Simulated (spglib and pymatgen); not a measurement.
# Li$_{3}$H$_{3}$N$_{2}$: one structure

```
Li3H3N2
1.0
    3.72946     0.00000     0.00000
    0.00000     3.46048     0.00000
   -0.16390     0.00000     5.14085
Li H N
3 3 2
Direct
  0.45824   0.00000   0.76126
  0.96260   0.50000   0.68344
  0.60873   0.00000   0.31971
  0.03918   0.22928   0.09287
  0.03918   0.77072   0.09287
  0.30142   0.50000   0.36724
  0.94927   0.00000   0.97969
  0.47939   0.50000   0.52691
```

**Question.** Compute the reciprocal basis b1, b2, b3 (a_i·b_j = 2π δ_ij).

**Answer.** rows in 1/Å:
```
1.6847  0.0000  0.0537
0.0000  1.8157  0.0000
0.0000  0.0000  1.2222
```

Zone volume 3.739 Å⁻³.

**Question.** How many irreducible k-points remain of a Γ-centred 12×14×10 mesh, with time reversal?

**Answer.** 496 of 1680.

Coordinates from mp-977164 of the Materials Project (computed, not measured). Worked out with spglib and pymatgen to 0.01 Å.
